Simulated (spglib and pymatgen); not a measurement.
NaTmS$_{2}$: trigonal, a = 3.9110 Å, b = 3.9110 Å, c = 19.7953 Å, α = 90.00°, β = 90.00°, γ = 120.00°.

Question: Give the spacings of the planes (2 3 -1) and (1 -2 2) and the angle between them.

Answer: d(2 3 -1) = 0.776 Å, d(1 -2 2) = 1.918 Å, angle between normals 126.3°; both lie in the zone [4 -5 -7].

Question: Give the spacings of the planes (3 1 -2) and (-1 3 3) and the angle between them.

Answer: d(3 1 -2) = 0.935 Å, d(-1 3 3) = 1.257 Å, angle between normals 66.9°; both lie in the zone [9 -7 10].

Question: Compute d for (2 2 -1) and (3 -2 1) and their interplanar angle.

Answer: d(2 2 -1) = 0.977 Å, d(3 -2 1) = 1.278 Å, angle between normals 71.2°; both lie in the zone [0 -1 -2].

The structure is the DFT-relaxed one (GGA, GGA+U or r2SCAN) of Materials Project entry mp-9076. By spglib and pymatgen, symprec 0.01 Å.
